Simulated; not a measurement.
Species: C4H11Ge, net charge -1, singlet state. It need not be the lowest isomer of its formula. Whether it binds its extra electron was not tested at this geometry. 
Structure (B3LYP-D3(BJ)/def2-TZVP minimum search):
```xyz
16

C     -0.4210    -1.2090    -1.5656
Ge    -0.0131    -0.0909    -0.1050
C     -0.0221     1.8464    -0.6231
C     -1.3761    -0.2470     1.3577
C      1.7230    -0.1965     0.9702
H     -0.4726    -2.2662    -1.2783
H      0.2892    -1.0885    -2.3926
H      0.1635     2.4934     0.2393
H     -0.9867     2.1068    -1.0628
H      0.7534     2.0387    -1.3695
H     -2.3701    -0.0319     0.9608
H     -1.3836    -1.2650     1.7564
H     -1.1632     0.4423     2.1799
H      1.8253    -1.1943     1.4063
H      2.5769    -0.0323     0.3068
H      1.7626     0.5430     1.7789
```
Charge -1, spin multiplicity 1.

Total electronic energies in hartree. Correlated levels leave the core frozen unless marked. No spin-orbit coupling. Frozen are the shells of the preceding noble gas and the d and f shells that filled before the atom's block. No relativistic terms. CBS marks a two-point X^-3 extrapolation of the correlation energy; Hartree-Fock from the larger set. The bracket is a focal-point correction in the basis named.

| level | program | energy (Eh) |
|---|---|---|
| revPBE-D4/def2-TZVPD | unnamed code + dftd4 | -2235.92146 |
| revPBE/def2-TZVPD | unnamed code | -2235.88142 |
| r2SCAN-D3(BJ)/def2-TZVPD | unnamed code + dftd3 | -2235.98419 |
| BHLYP-D4/def2-TZVPD | unnamed code + dftd4 | (withheld) |
| CAM-B3LYP-D4/def2-TZVPD | unnamed code + dftd4 | -2236.12514 |
| B2PLYP-D3(BJ)/def2-TZVPD | unnamed code + dftd3 | (withheld) |
| RI-MP2/aug-cc-pVTZ | unnamed code | -2234.16755 |
| CCSD(T)/cc-pVQZ | unnamed code | -2234.30287 |
| RI-MP2/CBS(aug-cc-pVTZ,aug-cc-pVQZ)+[CCSD(T)-MP2]/aug-cc-pVTZ | unnamed code | -2234.3529 |

Q: Complete the blanks.

A: 
- BHLYP-D4/def2-TZVPD, energy (Eh): -2235.97465
- B2PLYP-D3(BJ)/def2-TZVPD, energy (Eh): -2235.52258
